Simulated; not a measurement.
DFT, PBE, plane waves, the program's default PAW files: HfO2, atoms displaced (from the phase in space group 61, mp-1858) (O16Hf8), 24 atoms. Basis and mesh were picked for this test and aren't claimed converged.

```json
{
  "cell": "5.04, 9.97, 5.20 Å; 90, 90, 90°",
  "distance_to_the_nearest_atom": "2.00 to 2.17 Å",
  "task": "single point",
  "k mesh": "4×2×4",
  "hamiltonian.xc": "pbe",
  "kind_of_files": "paw",
  "scf.occupations.method": "fermi_dirac",
  "scf.occupations.width": "0.05 eV",
  "output.forces": "true",
  "binding of workers (--pin)": "off",
  "k-point pools (--kpoint-pools)": "1",
  "memory maximum (--max-ram)": "8GiB",
  "accuracy": "medium (default)",
  "basis.precision": "auto (default)",
  "basis.xc_grid": "2 (default)",
  "scf.mixing.algorithm": "auto (default)",
  "scf.mixing.preconditioner": "auto (default)",
  "scf.convergence.dr2_threshold": "2.61354e-07 (default)",
  "scf.lower_state_search": "light (default)",
  "k-points after symmetry": "20",
  "bands_at_the_start": "176",
  "electrons": "304",
  "plane waves at Γ": "5141",
  "cutoff (eV)": "420",
  "FFT grid": "36×72×36",
  "symmetry_operations": "1"
}
```

One run each.

All on 4 threads. Base settings, kept where nothing else is said: scf.eigensolver.kind = auto (default), scf.eigensolver.mixed_precision = false (default), scf.eigensolver.cushion = auto (default), scf.eigensolver.full_accuracy = false (default), scf.algorithm = auto (default) (scf.eigensolver.max_subspace_factor, scf.eigensolver.real_solve not set). The settings tried:
- scf.eigensolver.kind = davidson, scf.eigensolver.max_subspace_factor = 2
- scf.algorithm = direct_min
- scf.eigensolver.full_accuracy = true
- scf.eigensolver.real_solve = false
- scf.eigensolver.kind = davidson, scf.eigensolver.cushion = true
- scf.eigensolver.kind = davidson, scf.eigensolver.max_subspace_factor = 6
- scf.eigensolver.mixed_precision = true
- scf.algorithm = density_mixing
- the base settings
- scf.eigensolver.kind = davidson
- scf.eigensolver.kind = davidson, scf.eigensolver.mixed_precision = true

### Question
Predict which of these converge in the fewest applications of H to a band.

### Answer
Fewest applications of H to a band, with those close behind: scf.eigensolver.real_solve = false (65680); the base settings (65780); scf.algorithm = density_mixing (65780). Most among those that reach the base run's result: scf.algorithm = direct_min (199660). All converged.

```json
[
 {"setting": "scf.eigensolver.real_solve = false", "applications of H to a band": "65680", "SCF iterations (all cycles of the run, searches included)": "8", "end": "converged"},
 {"setting": "the base settings", "applications of H to a band": "65780", "SCF iterations (all cycles of the run, searches included)": "8", "end": "converged"},
 {"setting": "scf.algorithm = density_mixing", "applications of H to a band": "65780", "SCF iterations (all cycles of the run, searches included)": "8", "end": "converged"},
 {"setting": "scf.eigensolver.kind = davidson, scf.eigensolver.mixed_precision = true", "applications of H to a band": "90228", "SCF iterations (all cycles of the run, searches included)": "8", "end": "converged"},
 {"setting": "scf.eigensolver.mixed_precision = true", "applications of H to a band": "90228", "SCF iterations (all cycles of the run, searches included)": "8", "end": "converged"},
 {"setting": "scf.eigensolver.kind = davidson", "applications of H to a band": "90411", "SCF iterations (all cycles of the run, searches included)": "8", "end": "converged"},
 {"setting": "scf.eigensolver.kind = davidson, scf.eigensolver.max_subspace_factor = 6", "applications of H to a band": "90411", "SCF iterations (all cycles of the run, searches included)": "8", "end": "converged"},
 {"setting": "scf.eigensolver.kind = davidson, scf.eigensolver.cushion = true", "applications of H to a band": "95015", "SCF iterations (all cycles of the run, searches included)": "8", "end": "converged"},
 {"setting": "scf.eigensolver.kind = davidson, scf.eigensolver.max_subspace_factor = 2", "applications of H to a band": "105007", "SCF iterations (all cycles of the run, searches included)": "8", "end": "converged"},
 {"setting": "scf.eigensolver.full_accuracy = true", "applications of H to a band": "135937", "SCF iterations (all cycles of the run, searches included)": "8", "end": "converged"},
 {"setting": "scf.algorithm = direct_min", "applications of H to a band": "199660", "SCF iterations (all cycles of the run, searches included)": "8", "end": "converged"}
]
```

An iteration's cost differs between solvers, so these counts don't give the time.

Keys are those of the program.
